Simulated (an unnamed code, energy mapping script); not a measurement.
# Spin model of TlFeTe2 from collinear orders

Aim: the exchange couplings of TlFeTe2 from the energies of a few collinear orders, and the ordering temperature that they give.

Program: the unnamed code. Level of theory: HSE06; plane waves, collinear spin, no spin–orbit coupling. Results are calculated unless marked as measured.

### Step 1. The starting structure

It takes space group Cm (No. 8, monoclinic). The conventional cell has a = 6.967 Å, b = 4.223 Å, c = 8.239 Å, α = 90.00°, β = 105.90°, γ = 90.00°. Fe has 6 Te at 2.78 to 2.84 Å nearest. Tl has 6 Te at 3.40 to 3.44 Å nearest. Nearest to Te lie 3 Fe at 2.78 to 2.84 Å and 3 Tl at 3.40 to 3.42 Å. Nearest to Te lie 3 Fe at 2.78 to 2.82 Å and 3 Tl at 3.43 to 3.44 Å. invented: TlCrS2 (R3m) with Te for S, Fe for Cr. Farther neighbours and most contacts between anions are not listed.

Coordinates:

```cif
data_structure
_symmetry_space_group_name_H-M 'P 1'
_symmetry_Int_Tables_number 1
_cell_length_a 8.2916
_cell_length_b 8.2393
_cell_length_c 8.2916
_cell_angle_alpha 28.529
_cell_angle_beta 29.504
_cell_angle_gamma 28.529
_cell_volume 116.56
loop_
_atom_site_label
_atom_site_type_symbol
_atom_site_fract_x
_atom_site_fract_y
_atom_site_fract_z
_atom_site_occupancy
Fe1 Fe 0.00202 0.99491 0.00202 1
Tl2 Tl 0.16060 0.17822 0.16060 1
Te3 Te 0.39925 0.39188 0.39925 1
Te4 Te 0.60483 0.60169 0.60483 1
```

This cell was built for the study (invented: TlCrS2 (R3m) with Te for S, Fe for Cr), not taken from an experiment; the compound need not form in this structure.

The cell was relaxed beforehand in the unnamed code under PBE with U = 3.6 eV on Fe d, ortho-atomic projectors, from parallel moments.

Exact exchange localises the open shell without a U to choose, and it is dear.

### Step 2. Parallel start in cell A (8 atoms)

The parallel order is the zero of energy for this cell and mesh.

Input file input.yaml:

```yaml
crystal:
  lattice:
    - [-4.072521077, -0.086674958, -0.013960418]
    - [0.150125431, 7.227163336, -0.013960418]
    - [1.982408619, -1.14454415, -7.914891857]
  atoms:
    - { symbol: Fe, position: [0.996962604, 0.998987534, 0.001035699], spin: 4.0 }
    - { symbol: Fe, position: [0.496962604, 0.498987534, 0.001035699], spin: 4.0 }
    - { symbol: Tl, position: [0.75910584, 0.919701946, 0.50058914] }
    - { symbol: Tl, position: [0.25910584, 0.419701947, 0.50058914] }
    - { symbol: Te, position: [0.401119624, 0.800373208, 0.809613748] }
    - { symbol: Te, position: [0.901119624, 0.300373208, 0.809613748] }
    - { symbol: Te, position: [0.092761933, 0.697587311, 0.188661412] }
    - { symbol: Te, position: [0.592761933, 0.197587311, 0.188661412] }
magnetization:
  spin_polarized: true
kpoints:
  mp_grid: { grid: [4, 3, 2] }
hamiltonian:
  xc: hse06
scf:
  occupations: { method: fermi_dirac, width: 0.05 }
output:
  eigenvalues: true
```

Started as:

```sh
dft run input.yaml --threads 4 --pin off --max-ram 8192MiB --backend cpu --events-out ev --progress --plain --runs-dir out
```

Numbers of over 12 decimals in the logs are rounded to 6 here.

The program printed:

```text
Engine: dft, aarch64-unknown-linux-gnu
Pseudopotentials: kind: paw
Pseudopotential: Fe, paw, valence charge 16, recommended cutoff 420 eV (normal), Fe.paw
Pseudopotential: Tl, paw, valence charge 13, recommended cutoff 420 eV (normal), Tl.paw
Pseudopotential: Te, paw, valence charge 16, recommended cutoff 420 eV (normal), Te.paw
Functional definition: HSE06
  parameter a = 0.25
  parameter omega = 0.11/bohr
  exchange = pbe_x - a*pbe_x_sr(omega) + a*exact_x_sr(omega)
  correlation = pbe_c
Crystal: 8 atoms, lattice volume = 233.124 Å³
Basis set: ecut = 420 eV, 4557 PW (Γ)
Bands: 78, of which v1, the nominal top of the filled ones, is band 61 counted from 1 (60 counted from 0)
Symmetry: 2 space group operations
Space group: Cm (ITA 8), of the structure as read, at distance tolerance 6.2e-5 Å
Magnetic group: BNS 8.32 (UNI 39), of the structure as read, at distance tolerance 6.2e-5 Å
k-points: 14 of 24 (time reversal used)
Non-local potential: Fe, projectors of the file, l = 0: 3, l = 1: 2, l = 2: 3, l = 3: 1
Non-local potential: Tl, projectors of the file, l = 0: 2, l = 1: 2, l = 2: 2, l = 3: 1
Non-local potential: Te, projectors of the file, l = 0: 2, l = 1: 2, l = 2: 2, l = 3: 2
PAW form: soft (Blöchl's): semilocal exchange-correlation on the pseudo side does not see the compensation charge
PAW frozen core: Fe, regenerated for the run's functional, and the local potential with it (the file was generated under x = pbe(κ = 0.804, μ = 0.219515), c = pbe(β = 0.066725))
PAW frozen core: Tl, regenerated for the run's functional, and the local potential with it (the file was generated under x = pbe(κ = 0.804, μ = 0.219515), c = pbe(β = 0.066725))
PAW frozen core: Te, regenerated for the run's functional, and the local potential with it (the file was generated under x = pbe(κ = 0.804, μ = 0.219515), c = pbe(β = 0.066725))
PAW one-centre angular grid: Fe, 590 points (default); XC on 64 Gauss nodes
PAW one-centre angular grid: Tl, 590 points (default); XC on 64 Gauss nodes
PAW one-centre angular grid: Te, 590 points (default); XC on 64 Gauss nodes
Initial density: superposition of atomic densities (chi_scale 0.1, normalization cell)
Starting moments: Σ|m| = 8 μB on 2 of 8 sites
Initial wavefunctions: pseudopotential atomic-orbital guess
Functional: x = pbe(κ = 0.804, μ = 0.219515), c = pbe(β = 0.066725), warm-up for x = pbe(κ = 0.804, μ = 0.219515) + 0.25 (exact − pbe) at short range (hse, ω = 0.207870 Å⁻¹), c = pbe(β = 0.066725); HSE06 as pw.x's `hse` composes it (authors' and Libxc's form: `xc: wpbeh`)
iter 1 solved again at ethr=3.67e-2 eV; its pass at ethr=1.00e-1 eV (dr2=4.48e1 eV) is discarded
SCF iter   1: F=—  HF=-59770.302953 eV  |F-HF|=—  |Δ(HF+E_count)|=         —  Δρ=1.22e-1 (↑2.11e-2 ↓1.22e-1)  dr2=4.48e1  dr2_m=1.04e1  M=3.252 μB ∫|m|=4.125 μB  β_m=0.30  ethr=3.67e-2  ⟨swp⟩=2.1  Hψ=10222  notcnv=0
preconditioner: auto → Kerker (q_TF=auto, 2.449 Å⁻¹)  [metal: Δε(μ)=0.018 eV  Ē_g=9.630 eV  σ=0.050 eV  W_gap=0.09  n_scr=56 (ndim 8)  ℏωp=19.8 eV  f_vac=0.008  D(μ)=9.60/eV (n_scr^D=80)]
spin=Collinear: Kerker preconditioning applied to the charge; magnetization (m = ρ↑ − ρ↓) channel mixes plain (no charge-response kernel on spin).
SCF iter   2: F=—  HF=-59771.893605 eV  |F-HF|=—  |Δ(HF+E_count)|=    1.59e0  Δρ=7.56e-2 (↑4.01e-2 ↓7.56e-2)  dr2=2.85e1  dr2_m=9.91e-1  M=8.872 μB ∫|m|=8.873 μB  β_m=1.00  ethr=3.67e-2  ⟨swp⟩=3.1  Hψ=4662  notcnv=0
SCF iter   3: F=—  HF=-59768.885918 eV  |F-HF|=—  |Δ(HF+E_count)|=    3.01e0  Δρ=3.29e-2 (↑3.29e-2 ↓1.64e-2)  dr2=5.15e0  dr2_m=2.08e-1  M=7.926 μB ∫|m|=7.986 μB  β_m=0.30  ethr=2.34e-2  ⟨swp⟩=2.6  Hψ=4509  notcnv=0
SCF iter   4: F=—  HF=-59773.885724 eV  |F-HF|=—  |Δ(HF+E_count)|=    5.00e0  Δρ=1.95e-1 (↑2.16e-2 ↓1.95e-1)  dr2=1.21e2  dr2_m=1.91e1  M=1.489 μB ∫|m|=2.682 μB  β_m=0.30  ethr=4.22e-3  ⟨swp⟩=4.7  Hψ=5909  notcnv=0  defer=7
SCF iter   5: F=—  HF=-59769.123481 eV  |F-HF|=—  |Δ(HF+E_count)|=    4.76e0  Δρ=2.08e-2 (↑4.82e-3 ↓2.08e-2)  dr2=1.13e0  dr2_m=2.02e-1  M=6.501 μB ∫|m|=6.764 μB  β_m=1.00  ethr=4.22e-3  ⟨swp⟩=4.2  Hψ=5657  notcnv=0  defer=1
SCF iter   6: F=—  HF=-59769.225112 eV  |F-HF|=—  |Δ(HF+E_count)|=   1.02e-1  Δρ=4.53e-2 (↑6.62e-3 ↓4.53e-2)  dr2=6.89e0  dr2_m=9.60e-1  M=4.937 μB ∫|m|=5.457 μB  β_m=0.30  ethr=9.28e-4  ⟨swp⟩=4.0  Hψ=5466  notcnv=0
SCF iter   7: F=—  HF=-59769.089268 eV  |F-HF|=—  |Δ(HF+E_count)|=   1.36e-1  Δρ=1.82e-2 (↑6.04e-3 ↓1.82e-2)  dr2=1.77e0  dr2_m=8.90e-2  M=5.472 μB ∫|m|=5.891 μB  β_m=1.00  ethr=9.28e-4  ⟨swp⟩=2.1  Hψ=4371  notcnv=0
iter 8 solved again at ethr=4.11e-5 eV; its pass at ethr=9.28e-4 eV (dr2=5.02e-2 eV) is discarded
SCF iter   8: F=—  HF=-59769.063357 eV  |F-HF|=—  |Δ(HF+E_count)|=   2.59e-2  Δρ=1.25e-2 (↑8.49e-3 ↓1.25e-2)  dr2=5.77e-2  dr2_m=2.19e-1  M=6.059 μB ∫|m|=6.391 μB  β_m=1.00  ethr=4.11e-5  ⟨swp⟩=5.0  Hψ=9774  notcnv=0  defer=14
[...]
spin-set hold released at iteration 12 (site moments contracting): the magnetisation degrees of freedom join the quasi-Newton model from the next iteration; the mixer history was flushed
[...]
SCF 1 converged in 34 iterations: F = -59769.124211 eV  dr2 = 9.66e-11
[...]
spin=Collinear: Kerker preconditioning applied to the charge; magnetization (m = ρ↑ − ρ↓) channel mixes plain (no charge-response kernel on spin).
[...]
SCF iter  15: F=-59792.539267 eV  HF=-59792.539267 eV  |F-HF|=1.78e-9  |Δ(HF+E_count)|=   2.42e-8  Δρ=6.09e-7 (↑4.90e-7 ↓6.09e-7)  dr2=2.17e-9  dr2_m=7.54e-11  M=6.243 μB ∫|m|=8.158 μB  ethr=4.32e-12 (applied; sched 1.00e-12)  ⟨swp⟩=5.5  Hψ=5931  notcnv=0
SCF 6 converged in 15 iterations: F = -59792.539267 eV  dr2 = 2.17e-9
hybrid outer 5: dexx = +1.960e-4 eV, tail = 1.86e-5 eV, Δε = 3.82e-3 eV (about 1.15e-2 eV left of the loop's levels)
Exchange kernel: α = 0.2500, screened, ω = 0.2079 Å⁻¹, Wigner–Seitz truncation, v(0) = 1039.8152 eV·Å³, q-mesh 4×3×2, nearest image of the exchange supercell L = 16.29 Å, pair-density grid 20×36×40, without the augmentation charges, whose exchange is taken in its separable form by FFT convolution over the k-point mesh (sized by the pseudopotential files, 27×48×54 at the most), smooth part of the exact exchange by density-matrix convolution
Frozen-core exchange: fock
SCF iter   1: F=—  HF=-59792.539267 eV  |F-HF|=—  |Δ(HF+E_count)|=         —  Δρ=1.38e-6 (↑6.82e-7 ↓1.38e-6)  dr2=1.33e-8  dr2_m=1.18e-9  M=6.243 μB ∫|m|=8.158 μB  β_m=0.30  ethr=1.53e-9  ⟨swp⟩=3.9  Hψ=4904  notcnv=0
preconditioner: auto → Kerker (q_TF=auto, 2.449 Å⁻¹)  [metal: Δε(μ)=0.077 eV  Ē_g=11.743 eV  σ=0.050 eV  W_gap=0.32  n_scr=56 (ndim 8)  ℏωp=19.8 eV  f_vac=0.027  D(μ)=2.56/eV (n_scr^D=8)]
spin=Collinear: Kerker preconditioning applied to the charge; magnetization (m = ρ↑ − ρ↓) channel mixes plain (no charge-response kernel on spin).
SCF iter   2: F=—  HF=-59792.539267 eV  |F-HF|=—  |Δ(HF+E_count)|=   3.35e-9  Δρ=1.36e-6 (↑3.10e-7 ↓1.36e-6)  dr2=1.05e-8  dr2_m=1.02e-9  M=6.243 μB ∫|m|=8.158 μB  β_m=0.65  ethr=3.24e-12 (applied; sched 2.33e-12)  ⟨swp⟩=3.7  Hψ=4687  notcnv=0
SCF iter   3: F=—  HF=-59792.539267 eV  |F-HF|=—  |Δ(HF+E_count)|=   1.66e-8  Δρ=1.56e-6 (↑2.95e-7 ↓1.56e-6)  dr2=8.11e-9  dr2_m=1.29e-9  M=6.243 μB ∫|m|=8.158 μB  β_m=0.82  ethr=3.09e-12 (applied; sched 1.81e-12)  ⟨swp⟩=3.7  Hψ=4525  notcnv=0
SCF iter   4: F=—  HF=-59792.539267 eV  |F-HF|=—  |Δ(HF+E_count)|=   1.04e-8  Δρ=1.64e-6 (↑1.06e-7 ↓1.64e-6)  dr2=7.81e-9  dr2_m=1.39e-9  M=6.243 μB ∫|m|=8.158 μB  β_m=0.91  ethr=3.03e-12 (applied; sched 1.71e-12)  ⟨swp⟩=3.6  Hψ=4370  notcnv=0
SCF iter   5: F=—  HF=-59792.539267 eV  |F-HF|=—  |Δ(HF+E_count)|=   7.01e-8  Δρ=1.51e-6 (↑1.98e-7 ↓1.51e-6)  dr2=5.59e-9  dr2_m=1.36e-9  M=6.243 μB ∫|m|=8.158 μB  β_m=0.96  ethr=4.16e-12 (applied; sched 1.70e-12)  ⟨swp⟩=5.5  Hψ=5716  notcnv=0
SCF iter   6: F=—  HF=-59792.539267 eV  |F-HF|=—  |Δ(HF+E_count)|=   6.11e-8  Δρ=1.29e-6 (↑1.63e-7 ↓1.29e-6)  dr2=4.32e-9  dr2_m=9.93e-10  M=6.243 μB ∫|m|=8.158 μB  β_m=0.98  ethr=4.12e-12 (applied; sched 1.08e-12)  ⟨swp⟩=5.5  Hψ=5700  notcnv=0
SCF iter   7: F=—  HF=-59792.539267 eV  |F-HF|=—  |Δ(HF+E_count)|=   8.60e-8  Δρ=1.04e-6 (↑1.26e-7 ↓1.04e-6)  dr2=3.08e-9  dr2_m=5.49e-10  M=6.243 μB ∫|m|=8.158 μB  β_m=0.99  ethr=4.59e-12 (applied; sched 1.00e-12)  ⟨swp⟩=5.9  Hψ=6201  notcnv=0
SCF iter   8: F=—  HF=-59792.539267 eV  |F-HF|=—  |Δ(HF+E_count)|=   1.90e-8  Δρ=9.68e-7 (↑7.91e-8 ↓9.68e-7)  dr2=2.51e-9  dr2_m=4.94e-10  M=6.243 μB ∫|m|=8.158 μB  β_m=0.99  ethr=3.97e-12 (applied; sched 1.00e-12)  ⟨swp⟩=5.1  Hψ=5448  notcnv=0
SCF iter   9: F=-59792.539267 eV  HF=-59792.539267 eV  |F-HF|=2.18e-11  |Δ(HF+E_count)|=   2.88e-8  Δρ=7.73e-7 (↑1.56e-7 ↓7.73e-7)  dr2=1.71e-9  dr2_m=3.19e-10  M=6.243 μB ∫|m|=8.158 μB  ethr=4.43e-12 (applied; sched 1.00e-12)  ⟨swp⟩=5.5  Hψ=5996  notcnv=0
SCF 7 converged in 9 iterations: F = -59792.539267 eV  dr2 = 1.71e-9
hybrid outer 6: dexx = +1.051e-5 eV, tail = 9.41e-7 eV, Δε = 7.96e-4 eV (about 2.33e-3 eV left of the loop's levels)
at 5 of the mixer's solves, all of them in the SCFs whose states led to this one, it left a direction of its history that read negative out of its fit and stepped the other way along it
this state was not tested for a lower state beside it, because the functional holds exact exchange (a hybrid, or Hartree-Fock), whose exchange loop this test does not read (fock_operator); the stability check (scf.self_checks: high) cannot read this state: a pseudopotential is PAW: the check reads norm-conserving sets alone
hybrid SCF converged: 6 outer / 112 inner (+34 warm-up), last move |dexx| = 1.05e-5 eV, tail = 9.41e-7 eV
Magnetization: 6.2428 μB (64.1214 up, 57.8786 down)
Absolute magnetization: 8.1588 μB (∫|ρ↑−ρ↓|, with the PAW one-centre terms)
Spin contamination: 0.9999 ħ² per cell (⟨S²⟩ above its minimum at these occupations)
Per-site moments (μB) at R_I (Å): [(3.426994, 1.144935), (3.426994, 1.144935), (0.021922, 1.402951), (0.021922, 1.402951), (-0.142166, 1.148733), (-0.142166, 1.148733), (-0.147587, 1.144935), (-0.147587, 1.144935)]
Free energy (F): -59792.539267 eV
Frozen-core exchange: fock
Harris-Foulkes:  -59792.539267 eV  (|F-HF|=2.18e-11)
Internal energy: -59792.518440 eV  (E = F + TS)
E sigma→0 (E₀):  -59792.528853 eV
Entropy (-TS):   -0.020827 eV (-2.603 meV/atom)
Fermi energy:    8.773016 eV
--- Per-component energies (eV) ---
  E_band       = -2035.749479
  E_kinetic    = 2069.071224
  E_local      = -14240.797249  (includes V_loc(G=0)·N_el)
  E_nonlocal   = -149.762278
  E_hartree    = 7121.504292
  E_xc         = -950.544685
  E_vxc        = -794.393609  (∫ρ·V_xc dr)
  E_exx        = -387.059684  (= α·E_x^exact, valence–valence)
  E_paw        = -41598.830360  (= ΣΔE_a)
  E_vpaw       = -2388.757443  (= ΣTr[D̂ρ^β])
  E_aug_tail   = 0.001041  (compensation charges beyond the density's cutoff)
  E_ewald      = -11655.978319
  E_core_change = -0.122420  (= ΣΔE_core)
  E_smearing   = -0.020827  (= −TS)
  E_closure    = 0.000000  (closes the sum)
  Σ components = -59792.539267   (vs F -59792.539267, Δ=0.00e0)
--- Band table (eV; the first three rows and the last of 28) ---
  k-point 0 ↑: bands = [... 57 lower, 7.0552, 7.0775, 7.3296, 8.6044, 8.8494, 8.9458, 8.9968, 9.3405, ... 13 higher]
  k-point 1 ↑: bands = [... 57 lower, 6.7061, 6.8954, 7.8154, 8.7240, 9.0370, 9.2040, 9.4200, 9.4504, ... 13 higher]
  k-point 2 ↑: bands = [... 57 lower, 7.3462, 7.4302, 7.5215, 7.9330, 8.3130, 8.4783, 8.7544, 9.1296, ... 13 higher]
  k-point 13 ↓: bands = [... 57 lower, 7.5597, 10.2325, 10.3718, 10.9411, 11.1931, 11.2503, 11.4606, 11.4672, ... 13 higher]
```

It took 19 min on 4 threads of Arm Neoverse V1, shared host; peak memory 4.7 GiB.

Spin moment in the sphere by atom:

| atom | spin moment in the sphere (μB) |
| --- | --- |
| Fe1 | 3.43 |
| Fe2 | 3.43 |
| Tl3 | 0.02 |
| Tl4 | 0.02 |
| Te5 | -0.14 |
| Te6 | -0.14 |
| Te7 | -0.15 |
| Te8 | -0.15 |

The run ends ferromagnetic.

### Step 3. Compensated +− start in cell A (8 atoms)

Reversing part of the moments probes the couplings between the two sets.

input.yaml, as its differences from that of step 2:

```diff
@@ -7,3 +7,3 @@
     - { symbol: Fe, position: [0.996962604, 0.998987534, 0.001035699], spin: 4.0 }
-    - { symbol: Fe, position: [0.496962604, 0.498987534, 0.001035699], spin: 4.0 }
+    - { symbol: Fe, position: [0.496962604, 0.498987534, 0.001035699], spin: -4.0 }
     - { symbol: Tl, position: [0.75910584, 0.919701946, 0.50058914] }
```

The program printed:

```text
[... 10 set-up lines left out ...]
Crystal: 8 atoms, lattice volume = 233.124 Å³
Basis set: ecut = 420 eV, 4557 PW (Γ)
Bands: 78, of which v1, the nominal top of the filled ones, is band 61 counted from 1 (60 counted from 0)
Symmetry: 1 space group operations
Space group: P1 (ITA 1), of the structure as read, at distance tolerance 6.2e-5 Å
Magnetic group: BNS 1.3 (UNI 3), of the structure as read, at distance tolerance 6.2e-5 Å
k-points: 14 of 24 (time reversal used)
[... 11 set-up lines left out ...]
Starting moments: Σ|m| = 8 μB on 2 of 8 sites
Starting magnetic order: antiferromagnet; a translation exchanges its spin sublattices: spin-degenerate at every k-point
[... 2 set-up lines left out ...]
[...]
Frozen-core exchange: fock
[...]
spin=Collinear: Kerker preconditioning applied to the charge; magnetization (m = ρ↑ − ρ↓) channel mixes plain (no charge-response kernel on spin).
[...]
SCF 12 stopped early in 16 iterations: F = -59792.458476 eV  dr2 = 1.55e-6
hybrid outer 11: dexx = +8.857e-2 eV, tail = inf eV, Δε = 6.40e-2 eV (about 5.90e-2 eV left of the loop's levels)
Exchange kernel: α = 0.2500, screened, ω = 0.2079 Å⁻¹, Wigner–Seitz truncation, v(0) = 1039.8152 eV·Å³, q-mesh 4×3×2, nearest image of the exchange supercell L = 16.29 Å, pair-density grid 20×36×40, without the augmentation charges, whose exchange is taken in its separable form by FFT convolution over the k-point mesh (sized by the pseudopotential files, 27×48×54 at the most), smooth part of the exact exchange by density-matrix convolution
Frozen-core exchange: fock
[...]
spin=Collinear: Kerker preconditioning applied to the charge; magnetization (m = ρ↑ − ρ↓) channel mixes plain (no charge-response kernel on spin).
[...]
Step cancelled. What follows is not a result of the run: it is the report of the last solve that finished, which stopped early after 16 SCF iterations.
Magnetization: 0.0002 μB (61.0001 up, 60.9999 down)
Absolute magnetization: 7.8225 μB (∫|ρ↑−ρ↓|, with the PAW one-centre terms)
Spin contamination: 3.9919 ħ² per cell (⟨S²⟩ above its minimum at these occupations)
Per-site moments (μB) at R_I (Å): [(3.438344, 1.144935), (-3.438339, 1.144935), (-0.00574118, 1.402951), (0.0057424, 1.402951), (-0.014382, 1.148733), (0.014454, 1.148733), (0.045503, 1.144935), (-0.045468, 1.144935)]
Free energy (F): -59792.458476 eV
Frozen-core exchange: fock
Harris-Foulkes:  -59792.458477 eV  (|F-HF|=5.77e-7)
Internal energy: -59792.431230 eV  (E = F + TS)
E sigma→0 (E₀):  -59792.444853 eV
Entropy (-TS):   -0.027246 eV (-3.406 meV/atom)
Fermi energy:    8.744560 eV
--- Per-component energies (eV) ---
  E_band       = -2035.822702
  E_kinetic    = 2068.923480
  E_local      = -14240.353081  (includes V_loc(G=0)·N_el)
  E_nonlocal   = -149.801663
  E_hartree    = 7121.218353
  E_xc         = -950.447314
  E_vxc        = -794.273083  (∫ρ·V_xc dr)
  E_exx        = -386.959961  (= α·E_x^exact, valence–valence)
  E_paw        = -41598.916257  (= ΣΔE_a)
  E_vpaw       = -2388.895269  (= ΣTr[D̂ρ^β])
  E_aug_tail   = 0.001042  (compensation charges beyond the density's cutoff)
  E_ewald      = -11655.978319
  E_core_change = -0.122420  (= ΣΔE_core)
  E_smearing   = -0.027246  (= −TS)
  E_closure    = 0.004910  (closes the sum)
  Σ components = -59792.458476   (vs F -59792.458476, Δ=0.00e0)
--- Band table (eV; the first three rows and the last of 28) ---
  k-point 0 ↑: bands = [... 57 lower, 7.3351, 8.4463, 8.7837, 8.8967, 9.2688, 10.5048, 10.6030, 11.1589, ... 5 higher]
  k-point 1 ↑: bands = [... 57 lower, 8.3571, 8.5626, 8.8371, 9.3885, 9.9728, 10.4146, 10.7288, 11.3472, ... 5 higher]
  k-point 2 ↑: bands = [... 57 lower, 7.8499, 7.9572, 8.2998, 8.6095, 9.2227, 10.5742, 10.8297, 11.2661, ... 5 higher]
  k-point 13 ↓: bands = [... 57 lower, 6.9791, 7.2181, 7.4013, 7.9466, 8.9058, 10.4333, 10.5729, 11.1148, ... 5 higher]
End of that report.
Error: SIGTERM received: cancelled by the caller after 15 completed SCF iterations
```

It took 22 min on 4 threads; peak memory 4.6 GiB.

The run was stopped unfinished when the time set aside for it ran out, so what it printed is not taken as a result.

### Step 4. Parallel start in cell B (8 atoms)

The parallel order again, as the reference for this cell.

This run holds the same structure in another cell (a 4.073 → 4.223 Å, b 7.229 → 6.967 Å, α 97.6 → 105.9°, β 103.6 → 90.0°, γ 92.4 → 90.0°).

input.yaml, the sections that differ from step 3:

```yaml
crystal:
  lattice:
    - [-2.111323254, -3.656919147, 0.0]
    - [-6.0337189, 3.483569231, -0.027920836]
    - [1.982408619, -1.14454415, -7.914891857]
  atoms:
    - { symbol: Fe, position: [0.5, 0.497975069, 0.001035699], spin: 4.0 }
    - { symbol: Fe, position: [0.0, 0.997975069, 0.001035699], spin: 4.0 }
    - { symbol: Tl, position: [0.5, 0.339403893, 0.50058914] }
    - { symbol: Tl, position: [0.0, 0.839403893, 0.50058914] }
    - { symbol: Te, position: [0.5, 0.100746416, 0.809613748] }
    - { symbol: Te, position: [0.0, 0.600746416, 0.809613748] }
    - { symbol: Te, position: [0.5, 0.895174622, 0.188661412] }
    - { symbol: Te, position: [0.0, 0.395174622, 0.188661412] }
# magnetization, kpoints, hamiltonian, scf, output: as in step 3
```

The program printed:

```text
[... 10 set-up lines left out ...]
Crystal: 8 atoms, lattice volume = 233.124 Å³
[...]
Frozen-core exchange: fock
[...]
spin=Collinear: Kerker preconditioning applied to the charge; magnetization (m = ρ↑ − ρ↓) channel mixes plain (no charge-response kernel on spin).
[...]
SCF 2 stopped early in 10 iterations: F = -59792.552916 eV  dr2 = 5.73e-4
[...]
```

The job ended after 2.2 min (4 threads; peak memory 3.9 GiB).

The run was stopped unfinished when the time set aside for it ran out, so what it printed is not taken as a result.

### Step 5. The fit

Each energy difference is a sum of couplings weighted by the pairs that the order reverses. A few near shells are fitted to the differences by least squares. Energies are those extrapolated to zero occupation width, not the free energies F.

Energies from the parallel order of the same cell:

| order | atoms | energy (meV a magnetic atom) | moments (μB) | moments kept as typed |
| --- | --- | --- | --- | --- |
| parallel in cell A | 8 | 0.00 | 3.43 | yes |

No pair of orders in one cell converged with its signs kept, so no coupling can be fitted.

### Step 6. Outcome

| Item | Value |
| --- | --- |
| couplings | not obtained |

What this shows: Too few runs finished in the time allowed to form a difference.

[Logs and program files are shortened in this print: banners, set-up blocks, solver, clock and traceback lines can be left out without a mark of their own.]

[Logs are printed without paths, hosts, clocks, repeated set-up lines and the standing remarks that a program may print on its own settings, such as how far it seeks lower states.]

[Hosts, paths, dates, database ids (printed as entryN), source tags and the programs' standing remarks are cut or masked in the printed files.]

[Where a cell is said to come from a database of computed structures, the database is the Materials Project.]
